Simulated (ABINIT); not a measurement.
Planning a run of ABINIT 10.8.3 on Diamond (Fd-3m, 2 atoms a cell). The input:

```
acell 3*1.0 Angstrom
rprim 
  -0.000000000000 1.783370000000 1.783370000000
  1.783370000000 -0.000000000000 1.783370000000
  1.783370000000 1.783370000000 0.000000000000
ntypat 1
znucl 6
natom 2
typat 1 1
xred 
  -0.000000000000 0.000000000000 0.000000000000
  0.250000000000 0.250000000000 0.250000000000
pp_dirpath "pseudos"
pseudos "C.upf"
ecut 37
ngkpt 6 6 6
nshiftk 1
shiftk 0 0 0
kptopt 1
chksymbreak 0
istwfk *1
occopt 1
irdwfk 1
optdriver 4
nband 22
gwcalctyp 28
ecutsigx 37
symsigma 0
nkptgw 16
kptgw 
  0.0000000000 0.0000000000 0.0000000000
  0.1666666667 0.0000000000 0.0000000000
  0.3333333333 0.0000000000 0.0000000000
  0.5000000000 0.0000000000 0.0000000000
  0.1666666667 0.1666666667 0.0000000000
  0.3333333333 0.1666666667 0.0000000000
  0.5000000000 0.1666666667 0.0000000000
  -0.3333333333 0.1666666667 0.0000000000
  -0.1666666667 0.1666666667 0.0000000000
  0.3333333333 0.3333333333 0.0000000000
  0.5000000000 0.3333333333 0.0000000000
  -0.3333333333 0.3333333333 0.0000000000
  0.5000000000 0.5000000000 0.0000000000
  0.5000000000 0.3333333333 0.1666666667
  -0.3333333333 0.3333333333 0.1666666667
  -0.3333333333 0.5000000000 0.1666666667
bdgw 
  1 14
  1 14
  1 14
  1 14
  1 14
  1 14
  1 14
  1 14
  1 14
  1 14
  1 14
  1 14
  1 14
  1 14
  1 14
  1 14
ecuteps 4
irdscr 1
ppmodel 1
irdqps 1
indata_prefix "in"
outdata_prefix "out"
tmpdata_prefix "tmp"
```

```sh
OMP_NUM_THREADS=1 mpirun -n 4 abinit run.abi > log
```

Estimate wall time and host memory on 4 MPI ranks of Arm Neoverse V2, shared host.

It took 31 s; on shared hardware allow 16 s to 63 s. Peak host memory was 0.86 GiB.

[Paths, hosts, dates, memory and timing lines, banners, echoed tables and standing remarks are left out of the program output.]

[Logs are printed without paths, hosts, clocks, repeated set-up lines and the standing remarks that a program may print on its own settings, such as how far it seeks lower states.]

[Runs of the session that timed out or met a known fault of the program may be left out.]

[Hosts, paths, dates, database ids (printed as entryN), source tags and the programs' standing remarks are cut or masked in the printed files.]

[G0W0 gaps are taken among the corrected bands and points alone; a level outside them can change the order at an edge.]

[Where the unnamed code stands beside ABINIT at settings called matched, ABINIT's density can come from a denser mesh and the files from another edition; pairs whose starting gaps differed by over 0.03 eV were left out, so agreement reads better than it is.]
